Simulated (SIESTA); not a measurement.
Band structure of YMg6Si (P1, 8 atoms in the cell).

```xyz
8
Lattice="4.9504 0.0000 0.0000 0.0000 3.2771 5.5826 0.0000 -3.2771 5.5826" Properties=species:S:1:pos:R:3 pbc="T T T"
Y     -0.0048     0.0148     9.2219
Mg     0.0152    -1.6672     6.5607
Mg    -0.0161     1.6416     6.4307
Mg    -0.0049    -0.0074     3.6215
Mg     2.3872    -1.6005     4.6526
Mg     2.5208     1.6155     4.6413
Mg     2.5130    -0.0447     1.9610
Si     2.4903     0.0480     7.5708
```

Level of theory: LDA PW92, numerical atomic orbitals DZP, PseudoDojo LDA standard norm-conserving potentials (rewritten from UPF to PSML) in SIESTA.

Settings: XC.functional = LDA; XC.authors = PW92; potentials = PseudoDojo LDA standard; PAO.BasisSize = DZP; PAO.EnergyShift = 0.01 Ry; MeshCutoff = 400 Ry; kgrid.MonkhorstPack = 3 3 3; OccupationFunction = FD; ElectronicTemperature = 100 meV; MaxSCFIterations = 150; SCF.Mixer.Method = Broyden; SCF.Mixer.Weight = 0.25; SCF.Mixer.History = 8; SCF.DM.Tolerance = 1.0E-05.

The starting cell comes from a database of computed structures (which also holds hypothetical and non-ambient phases and stackings), without a prior relaxation at this level. Its atoms were displaced at random from the sites of space group no. 38. Values carry the incompleteness of an atom-centred basis.

Levels in eV from the Fermi level, bands 34 to 39:
```csv
point,34,35,36,37,38,39
Γ,-2.27,-2.13,-1.80,-0.68,-0.17,0.63
X,-1.67,-1.46,-0.57,0.04,0.33,0.60
S,-1.46,-0.93,-0.59,-0.31,0.18,0.47
R,-2.59,-1.97,-1.71,0.05,0.08,0.66
A,-3.34,-0.85,-0.76,-0.64,-0.42,0.14
Z,-1.94,-1.51,-1.33,-1.27,-1.18,-0.59
Y,-1.48,-0.72,-0.58,0.18,0.32,0.80
X1,-1.67,-1.46,-0.57,0.04,0.33,0.60
A1,-3.34,-0.85,-0.76,-0.64,-0.42,0.14
T,-2.98,-2.32,-1.63,0.07,0.15,1.00
```

Bands cross the Fermi level along this path, so the cell is metallic at this level.

Higher empty bands are left out: an atom-centred basis made for the valence describes them poorly.
